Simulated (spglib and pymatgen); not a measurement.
## Ho(CrGe)₆: a form to analyse

The cell below is in an arbitrary setting: basis, origin, orientation and order of atoms are not standard.

```
Ho(CrGe)6
1.0
    2.53168    -4.38499     8.25517
    5.06335     0.00000     8.25517
   -2.53168     4.38499     0.00000
Cr Ge Ho
6 6 1
Direct
  0.63096   0.21528   0.16136
  0.63096   0.21528   0.66136
  0.13114   0.21528   0.16154
  0.13096   0.71528   0.66136
  0.13114   0.21528   0.66154
  0.63114   0.71528   0.16154
  0.54771   0.04861   0.24478
  0.72721   0.71528   0.75761
  0.71438   0.38195   0.07812
  0.21438   0.38195   0.57812
  0.03489   0.71528   0.06529
  0.04771   0.04861   0.74478
  0.38105   0.71528   0.41145
```

**Question.** What is the symmetry of this crystal? Give space group, standard cell and sites.

**Answer.** Hexagonal, point group 6/mmm, Pearson symbol hP13; the primitive cell holds 13 atoms. Sites, in one of the equivalent choices of origin:

Space group P6/mmm (No. 191); a = b = 5.063 Å, c = 8.255 Å, α = β = 90.00°, γ = 120.00°

```tsv
atom	site	symmetry	x	y	z
Ho	1a	6/mmm	0.0000	0.0000	0.0000
Cr	6i	2mm	0.5000	0.5000	0.2501
Ge	2e	6mm	0.0000	0.0000	0.3462
Ge	2c	-6m2	0.3333	0.6667	0.0000
Ge	2d	-6m2	0.3333	0.6667	0.5000
```

The structure is the DFT-relaxed one (GGA, GGA+U or r2SCAN) of Materials Project entry mp-9441. By spglib and pymatgen, symprec 0.01 Å.
